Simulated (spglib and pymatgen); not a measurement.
Space group P6₃/mmc (No. 194); a = b = 5.9672 Å, c = 14.8195 Å, α = β = 90.00°, γ = 120.00°

| atom | site | symmetry | x | y | z |
|---|---|---|---|---|---|
| Ba | 4f | 3m. | 0.6667 | 0.3333 | 0.0977 |
| Ba | 2b | -6m2 | 0.0000 | 0.0000 | 0.2500 |
| Ce | 2a | -3m. | 0.0000 | 0.0000 | 0.0000 |
| Ru | 4f | 3m. | 0.3333 | 0.6667 | 0.1655 |
| O | 12k | .m. | 0.1753 | 0.3506 | 0.0877 |
| O | 6h | mm2 | 0.0212 | 0.5106 | 0.2500 |

All Ba atoms are moved by 0.15 Å along [111], the rest is kept.

Which space group has the crystal after this change?

Monoclinic, point group m (order 2, from 24), Pearson symbol mS60. Sites in one of the equivalent settings:

Space group Cc (No. 9); a = 5.967 Å, b = 10.336 Å, c = 14.820 Å, α = β = γ = 90.00°

```csv
atom,site,symmetry,x,y,z
Ba,4a,1,0.0094,0.3333,0.1071
Ba,4a,1,0.0094,0.3333,0.4117
Ba,4a,1,0.0094,0.0000,0.2594
Ce,4a,1,0.0000,0.0000,0.0000
Ru,4a,1,0.0000,0.6667,0.3345
Ru,4a,1,0.0000,0.6667,0.1655
O,4a,1,0.7370,0.0877,0.0877
O,4a,1,0.2630,0.9123,0.9123
O,4a,1,0.0000,0.1753,0.5877
O,4a,1,0.0000,0.1753,0.9123
O,4a,1,0.2630,0.0877,0.0877
O,4a,1,0.7370,0.9123,0.9123
O,4a,1,0.2341,0.7447,0.2500
O,4a,1,0.2659,0.2447,0.2500
O,4a,1,0.0000,0.5106,0.2500
```

Structure: Materials Project mp-6301, relaxed with DFT. (spglib and pymatgen; tolerance 0.01 Å.)
